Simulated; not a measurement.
# Convergence study of the plane-wave cutoff for CsBrF (I4mm, 6 atoms in the cell)

```yaml
crystal:
  lattice:
    - [-2.16532, 2.16532, 10.02271]
    - [2.16532, -2.16532, 10.02271]
    - [2.16532, 2.16532, -10.02271]
  atoms:
    - { symbol: Cs, position: [0.67180, 0.67180, 0.00000] }
    - { symbol: Cs, position: [0.33069, 0.33069, 0.00000] }
    - { symbol: Br, position: [0.05993, 0.05993, 0.00000] }
    - { symbol: Br, position: [0.94007, 0.94007, 0.00000] }
    - { symbol: F, position: [0.81597, 0.81597, 0.00000] }
    - { symbol: F, position: [0.18403, 0.18403, 0.00000] }
```

Computed with LDA (PW92), default PAW files made with PBE (plane waves).

Base settings: basis.ecutwfc = 420 eV; kpoints.mp_grid.grid = 4 4 4; hamiltonian.xc = lda; hamiltonian.pseudopotentials = {kind: paw} (the program's default PAW files); scf.occupations.method = fermi_dirac; scf.occupations.width = 0.01 eV.

The second cell is the first with its lattice scaled by 0.98.

The mesh stays at the base's, so the ladder's end is converged at best in this setting alone.

The first pressure column holds the program's estimate of the finite-basis (Pulay) stress, which hides part of the cutoff error; the other is without it.

Only quantities that move along the ladder and can be compared are tabulated.

The count of work is k-points × plane waves × bands × iterations; it is no time. 

The starting cell comes from a database of computed structures (which also holds hypothetical and non-ambient phases and stackings), without a prior relaxation at this level. Its lattice was rescaled by up to half a per cent. One atom was moved a little off its site on purpose.

```csv
basis.ecutwfc,free energy less the last step's (meV/atom),energy of the compressed cell less the first (meV/atom),pressure (GPa),pressure without the Pulay estimate (GPa),largest difference of a force vector from the last step's (eV/Å),count of work / last
145 eV,14652.94,-169.53,-3.15,-157.74,0.364,0.067
170 eV,8344.67,0.31,-3.17,-114.37,0.168,0.088
190 eV,5201.59,6.57,-3.19,-84.26,0.083,0.10
210 eV,3177.85,-5.88,-2.82,-60.30,0.044,0.12
230 eV,1903.33,-14.90,-2.95,-42.10,0.086,0.13
250 eV,1110.01,-23.75,-2.68,-28.73,0.034,0.14
295 eV,299.67,-22.22,-2.58,-11.80,0.009,0.17
335 eV,82.79,-21.78,-2.54,-5.73,0.005,0.22
380 eV,16.94,-21.92,-2.53,-3.33,0.003,0.26
420 eV,4.08,-22.03,-2.52,-2.72,0.001,0.27
460 eV,1.43,-21.95,-2.52,-2.56,0.000,0.31
505 eV,0.98,-21.95,-2.52,-2.53,0.000,0.35
565 eV,0.86,-21.96,-2.52,-2.52,0.000,0.42
630 eV,0.81,-21.96,-2.52,-2.52,0.000,0.49
735 eV,0.64,-21.96,-2.52,-2.53,0.000,0.62
840 eV,0.27,-21.97,-2.52,-2.53,0.000,0.76
1010 eV,0.00,-21.97,-2.52,-2.52,0.000,1.0
```

Coarsest basis.ecutwfc that holds the pressure without the Pulay estimate within 0.5 GPa of the last step, with all finer ones: 420 eV, at 0.27 of the last step's count of work; the step before is off by 0.81 GPa.

Coarsest basis.ecutwfc that holds the pressure within 0.1 GPa of the last step, with all finer ones: 295 eV, at 0.17 of the last step's count of work; the step before is off by 0.16 GPa.

Coarsest basis.ecutwfc that holds the free energy within 5 meV/atom of the last step, with all finer ones: 420 eV, at 0.27 of the last step's count of work; the step before is off by 17 meV/atom.

The energy difference between the two cells stays within 1 meV/atom of the last step's from 295 eV on, the total only from 505 eV on: much of the error is common to both cells and cancels.

At the lowest cutoff the pressure without the Pulay estimate lies 155 GPa under the last step's, the usual sign of Pulay stress in an incomplete plane-wave basis.

Keys are those of the program.
